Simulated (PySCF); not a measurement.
Gas-phase reaction: Ga2H6 + 2 C3H8 → 2 GaH(CH3)2 + 2 CH4

Method: PySCF energies plus ideal-gas RRHO corrections (1 bar). † marks an energy on the PBE0/def2-TZVP geometry and frequencies; other levels use their own. 6-31G* has spherical d functions here. All species are closed-shell singlets. B3LYP is the form with VWN-RPA correlation. Ga: all electrons, no relativistic terms. Ga2H6, GaH(CH3)2: computed as isolated molecules; such fragments, hydroxides, amides, oligomers or adducts are transient or little studied in the gas.

```tsv
level	ΔH°(298 K), kJ
B3LYP/6-31G*	[?]
BLYP/def2-TZVP†	-71
PBE0/def2-QZVP†	-33
PBE0/def2-SVP†	-2
PBE0/def2-TZVP	[?]
r2SCAN/def2-TZVP†	-30
LDA/def2-TZVP†	[?]
ωB97X-V/def2-TZVP†	[?]
```

Problem. What belongs in the gaps?

Solution. 
- B3LYP/6-31G*, ΔH°(298 K), kJ: -38
- PBE0/def2-TZVP, ΔH°(298 K), kJ: -29
- LDA/def2-TZVP†, ΔH°(298 K), kJ: 25
- ωB97X-V/def2-TZVP†, ΔH°(298 K), kJ: -27
